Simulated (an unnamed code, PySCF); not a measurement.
Gas-phase reaction in SMILES: COB(N)N + 4 [H][H] (H2) -> B (BH3) + C (CH4) + 2 N (NH3) + O (H2O)
Geometries: B3LYP-D3(BJ)/def2-TZVP minima from the unnamed code, one conformer each, not searched for the lowest. Frequencies are from the unnamed code or PySCF.

Quantity: energy of full hydrogenation (enthalpy at 298 K, with B3LYP-D3(BJ) rigid-rotor harmonic-oscillator terms), in eV. Valence correlation only, unless marked. No spin-orbit coupling. Non-relativistic. CBS(X,Y): correlation extrapolated as X^-3; Hartree-Fock from the larger set.

Level to compare with: CCSD(T)/CBS(cc-pVTZ,cc-pVQZ) (unnamed code), 2.14 eV. It is a level with limits of its own, and the differences hold the functionals' basis error too.

Problem. Rank these functionals by how close they come to CCSD(T)/CBS(cc-pVTZ,cc-pVQZ), closest first: r2SCAN/def2-TZVPD (unnamed code); CAM-B3LYP/def2-TZVPD (unnamed code); BLYP/def2-TZVPD (unnamed code).

Solution. CAM-B3LYP/def2-TZVPD (range-separated hybrid, 2.12 eV, difference -0.02), BLYP/def2-TZVPD (GGA, 2.02 eV, difference -0.12), r2SCAN/def2-TZVPD (meta-GGA, 2.34 eV, difference 0.20)
